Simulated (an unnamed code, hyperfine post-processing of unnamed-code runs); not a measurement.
# LiMnP3O9: paramagnetic NMR shifts, part 2 of 2

How far does Mn shift the 7Li, 31P and 17O resonances of LiMnP3O9 at 330 K?

DFT, PBEsol+U, plane-wave PAW, default files, collinear spin, scalar-relativistic.

So far, absolute magnetization (μB): step 2 (the ferromagnetic state) 10.0.

## Step 3: One ion reversed at a time

Above the ordering point the moments are not free: their couplings set the Weiss constant, which scales every shift. Reversing one ion measures these couplings, and shows at once how much of each shift that ion sends.

input.yaml

```yaml
crystal:
  lattice:
    - [6.4827153578, 0.0, 0.0]
    - [-3.2413576789, 5.6141961854, 0.0]
    - [0.0, 0.0, 9.844751]
  atoms:
    - { symbol: Mn, position: [0.6666666667, 0.3333333333, 0.0], spin: -4.3 }
    - { symbol: Mn, position: [0.6666666667, 0.3333333333, 0.5], spin: 4.3 }
    - { symbol: P, position: [0.3531492729, 0.940829723, 0.25] }
    - { symbol: P, position: [0.5876804502, 0.940829723, 0.75] }
    - { symbol: P, position: [0.5876804502, 0.6468507271, 0.25] }
    - { symbol: P, position: [0.3531492729, 0.4123195498, 0.75] }
    - { symbol: P, position: [0.059170277, 0.6468507271, 0.75] }
    - { symbol: P, position: [0.059170277, 0.4123195498, 0.25] }
    - { symbol: O, position: [0.7024845292, 0.0618148671, 0.6185627247] }
    - { symbol: O, position: [0.1190633247, 0.4352148932, 0.75] }
    - { symbol: O, position: [0.9381851329, 0.2975154708, 0.3814372753] }
    - { symbol: O, position: [0.9381851329, 0.2975154708, 0.1185627247] }
    - { symbol: O, position: [0.5647851068, 0.6838484315, 0.75] }
    - { symbol: O, position: [0.3161515685, 0.4352148932, 0.25] }
    - { symbol: O, position: [0.7024845292, 0.0618148671, 0.8814372753] }
    - { symbol: O, position: [0.5647851068, 0.8809366753, 0.25] }
    - { symbol: O, position: [0.9381851329, 0.6406696621, 0.6185627247] }
    - { symbol: O, position: [0.9381851329, 0.6406696621, 0.8814372753] }
    - { symbol: O, position: [0.3161515685, 0.8809366753, 0.75] }
    - { symbol: O, position: [0.7024845292, 0.6406696621, 0.3814372753] }
    - { symbol: O, position: [0.3593303379, 0.0618148671, 0.1185627247] }
    - { symbol: O, position: [0.3593303379, 0.0618148671, 0.3814372753] }
    - { symbol: O, position: [0.3593303379, 0.2975154708, 0.8814372753] }
    - { symbol: O, position: [0.3593303379, 0.2975154708, 0.6185627247] }
    - { symbol: O, position: [0.1190633247, 0.6838484315, 0.25] }
    - { symbol: O, position: [0.7024845292, 0.6406696621, 0.1185627247] }
    - { symbol: Li, position: [0.0, 0.0, 0.0] }
    - { symbol: Li, position: [0.0, 0.0, 0.5] }
magnetization:
  spin_polarized: true
kpoints:
  mp_grid: { grid: [4, 4, 3] }
scf:
  lower_state_search: "off"
  occupations: { method: fermi_dirac, width: 0.02 }
hamiltonian:
  xc: pbesol
  hubbard: [{ species: Mn, l: d, u_eff: 3.9 }]
output:
  efg:
    contact_densities: true
    quadrupole_moments_barn: { Mn: 0.33, O: -0.02558, Li: -0.0401 }
  forces: false
```

Launch:

```console
$ dft run input.yaml --threads 4 --pin off --max-ram 16384MiB --backend cpu --events-out ev --progress --plain --runs-dir out
```

The program printed:

```text
[a pick of lines, long numbers rounded; other set-up, energy and force rows are left out]
[...]
atom   1  Mn V_zz =    +0.967902   η = 0.0000   by run symmetry: allowed   C_q = +7.7232 MHz
[...]
atom   2  Mn V_zz =    +0.967909   η = 0.0000   by run symmetry: allowed   C_q = +7.7233 MHz
[...]
atom   3  P  V_zz =    -7.002540   η = 0.9473   by run symmetry: allowed
[...]
atom   4  P  V_zz =    -7.002540   η = 0.9473   by run symmetry: allowed
[...]
atom   5  P  V_zz =    -7.002540   η = 0.9473   by run symmetry: allowed
[...]
atom   6  P  V_zz =    -7.002540   η = 0.9473   by run symmetry: allowed
[...]
atom   7  P  V_zz =    -7.002540   η = 0.9473   by run symmetry: allowed
[...]
atom   8  P  V_zz =    -7.002540   η = 0.9473   by run symmetry: allowed
[...]
atom   9  O  V_zz =    +8.474378   η = 0.5927   by run symmetry: allowed   C_q = -5.2416 MHz
[...]
atom  12  O  V_zz =    +8.474345   η = 0.5927   by run symmetry: allowed   C_q = -5.2416 MHz
[...]
atom  13  O  V_zz =   +13.792519   η = 0.4086   by run symmetry: allowed   C_q = -8.5310 MHz
[...]
atom  14  O  V_zz =   +13.792519   η = 0.4086   by run symmetry: allowed   C_q = -8.5310 MHz
[...]
atom  15  O  V_zz =    +8.474345   η = 0.5927   by run symmetry: allowed   C_q = -5.2416 MHz
[...]
atom  16  O  V_zz =   +13.792519   η = 0.4086   by run symmetry: allowed   C_q = -8.5310 MHz
[...]
atom  23  O  V_zz =    +8.474345   η = 0.5927   by run symmetry: allowed   C_q = -5.2416 MHz
[...]
atom  24  O  V_zz =    +8.474378   η = 0.5927   by run symmetry: allowed   C_q = -5.2416 MHz
[...]
atom  25  O  V_zz =   +13.792519   η = 0.4086   by run symmetry: allowed   C_q = -8.5310 MHz
[...]
atom  26  O  V_zz =    +8.474345   η = 0.5927   by run symmetry: allowed   C_q = -5.2416 MHz
[...]
atom  27  Li V_zz =    +0.079974   η = 0.0000   by run symmetry: allowed   C_q = -0.0775 MHz
[...]
atom  28  Li V_zz =    +0.079977   η = 0.0000   by run symmetry: allowed   C_q = -0.0775 MHz
[...]
Occupation matrices written to <dir>
```

Elapsed: 21 s, on 4 threads of Intel Xeon Platinum 8375C at 2.90GHz (Ice Lake), shared host; peak memory 1.6 GiB; 78 s of CPU time.

The parallel state has -22691.1123 eV at zero smearing. Each flip reverses one ion with all its periodic images. It gives an energy and, by half the change of the contact field, the share of that set of ions in each shift at 330 K (ppm; atoms of one site can get unlike shares):

| atom reversed | energy (eV) | change (meV) | Li | P | O(1) | O(2) |
| --- | --- | --- | --- | --- | --- | --- |
| Mn1 | -22691.1170 | -4.7 | 2.1 / 95 | 4150 | 216 / 12600 | 1380 |

In mean-field theory Θ = ΔE (S + 1) / (6 S k_B): Θ = -13 K. Couplings between an ion and its own images are missing, but in this cell they lie beyond the nearest magnetic neighbours. Θ = 0 is used for the shifts.

## Step 4: Other levels of theory

Spin transfer to the ligands hangs on how far the functional delocalises the open shell, so other levels show how much the fields depend on it.

Contact fields (T) with all moments parallel; times on 4 threads of Intel Xeon Platinum 8375C at 2.90GHz (Ice Lake), shared host. Each level takes the cutoff that its files ask for.

| level | moment (μB) | time | Li | P | O(1) | O(2) |
| --- | --- | --- | --- | --- | --- | --- |
| PBEsol +U Mn 3.9 eV | 10.00 | 22 s | 0.0204 | 1.75 | 2.69 | 0.581 |
| r2SCAN | 10.00 | 41 s | 0.0183 | 2.09 | 3.84 | 0.689 |
| PBEsol | 10.00 | 18 s | 0.0280 | 2.36 | 3.55 | 0.843 |

## Step 5: Shifts at temperature

The shift is δ = B · g μB (S + 1) / (3 k_B (T − Θ)) with g = 2; at 330 K and Θ = 0 K one tesla gives 4749 ppm. The anisotropy is a sum over point dipoles on the Mn ions, scaled alike; on atoms bound to Mn, spin in their own p shell adds an anisotropy that this leaves out.

| site | nucleus | δ_iso (ppm) | with the calculated Θ | reduced anisotropy (ppm) | asymmetry |
| --- | --- | --- | --- | --- | --- |
| Li | 7Li | 97 | 93 | -940 | 0.00 |
| P | 31P | 8290 | 7990 | -1070 | 0.10 |
| O(1) | 17O | 12800 | 12300 | 3810 | 0.18 |
| O(2) | 17O | 2760 | 2660 | -879 | 0.55 |

The reduced anisotropy is δ_zz − δ_iso, with zz the principal value farthest from δ_iso. The Weiss constant adds its own doubt: exchange couplings from semilocal functionals with a U can miss even their sign, and a Θ lower by 100 K would lower every shift by 23 %.

7Li MAS at 7.05 T (116.7 MHz), 62.5 kHz, 330 K; contact and dipolar shift alone, no orbital or quadrupolar part; lines under 1.5 % of the strongest are left out. NMR lines, with heights relative to the strongest:

| position (ppm) | label | intensity |
| --- | --- | --- |
| -974.7 | Li -2 | 7.5 |
| -439.0 | Li -1 | 17 |
| 96.7 | Li centre | 100 |
| 632.5 | Li +1 | 30 |
| 1168.2 | Li +2 | 2.2 |

31P MAS at 7.05 T (121.6 MHz), 62.5 kHz, 330 K; contact and dipolar shift alone, no orbital or quadrupolar part; lines under 1.5 % of the strongest are left out. NMR lines, with heights relative to the strongest:

| position (ppm) | label | intensity |
| --- | --- | --- |
| 6750.9 | P -3 | 1.7 |
| 7264.8 | P -2 | 13 |
| 7778.6 | P -1 | 24 |
| 8292.5 | P centre | 100 |
| 8806.4 | P +1 | 47 |
| 9320.3 | P +2 | 4.2 |

## Step 6: What came out

- spin of Mn: 2.50
- Weiss constant, mean field (rough, not used): -13 K
- 7Li contact shift at 330 K, Θ = 0 K: 97 ppm
- 31P contact shift at 330 K, Θ = 0 K: 8290 ppm
- 17O contact shift at 330 K, Θ = 0 K: 12800, 2760 ppm

At 330 K the Mn moments shift 7Li on Li by 97 ppm, 31P on P by 8290 ppm, 17O on O(1) by 12800 ppm and 17O on O(2) by 2760 ppm, scaled with a pure Curie law. No measured Weiss constant is at hand, and the one from single flips is too rough to scale with, so the shifts are given for a pure Curie law; each 30 K of Θ would move them by about 9 %. The calculated Θ of -13 K would multiply them by 0.96. Over the levels shown that keep the moment, the field at Li runs from 0.0183 T (r2SCAN) to 0.0280 T (PBEsol). 1 further run of this session (trial settings, or flips that did not finish) is not shown. All this holds only well above the ordering temperature and the strongest exchange, neither of which is computed. The orbital (chemical) shift and the pseudocontact shift from g anisotropy are not included. For anions bound to the magnetic ion the point-dipole anisotropy lacks the spin in their own p orbitals, and their lines are broad and relax fast. The dipole sum is for a spherical crystallite; bulk susceptibility, which broadens real lines, and quadrupolar couplings are left out.

[Logs are printed without paths, hosts, clocks, repeated set-up lines and the standing remarks that a program may print on its own settings, such as how far it seeks lower states.]

[Hosts, paths, dates, database ids (printed as entryN), source tags and the programs' standing remarks are cut or masked in the printed files.]
